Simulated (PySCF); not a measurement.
Gas-phase reaction: 4 (CH₃)₃Si → 2 Si(CH₃)₄ + C₄H₈ (cis-2-butene) + 2 SiH₂

Computed with PySCF (xtb for GFN2) and rigid-rotor harmonic-oscillator thermochemistry at 1 bar. S°(298 K) at PBE0/def2-TZVP differs from the NASA 1993 table for C₄H₈ (cis-2-butene) (-6 J/mol/K); whether the harmonic model or the table's entry is off was not settled. † marks an energy on the PBE0/def2-TZVP geometry and frequencies; other levels use their own. CCSD(T) freezes the core. Open shells (unrestricted): (CH₃)₃Si (multiplicity 2); the rest are closed-shell singlets. GFN2 has no spin-polarisation term. (CH₃)₃Si: computed as isolated molecules; such fragments, hydroxides, amides, oligomers or adducts are transient or little studied in the gas. CCSD(T) isn't extrapolated to the basis-set limit. The harmonic model lacks anharmonicity and excited electronic states, which grow with temperature; levels with a mode under 35 cm⁻¹ are left out. Internal rotation in (CH₃)₃Si, Si(CH₃)₄, C₄H₈ (cis-2-butene) is treated as a harmonic vibration of one conformer, which makes the entropy rough.

```
level              ΔE electronic, kJ  ΔH°(298 K), kJ  ΔS°(298 K), J/K  ΔG°(2000 K), kJ
-----------------  -----------------  --------------  ---------------  ---------------
BLYP/def2-TZVP†                   23              -6               74             -135
CCSD(T)/def2-SVP†                -14             -43               74             -171
GFN2-xTB                        -229            -264               82             -422
PBE0/def2-SVP†                    83              54               74              -75
PBE0/def2-TZVP                   102              73               74              -55
r2SCAN/def2-TZVP†                137             108               74              -20
LDA/def2-TZVP†                    84              54               74              -74
```
ΔH° is lowest at GFN2-xTB and highest at r2SCAN/def2-TZVP†. No reference value is set beside these.
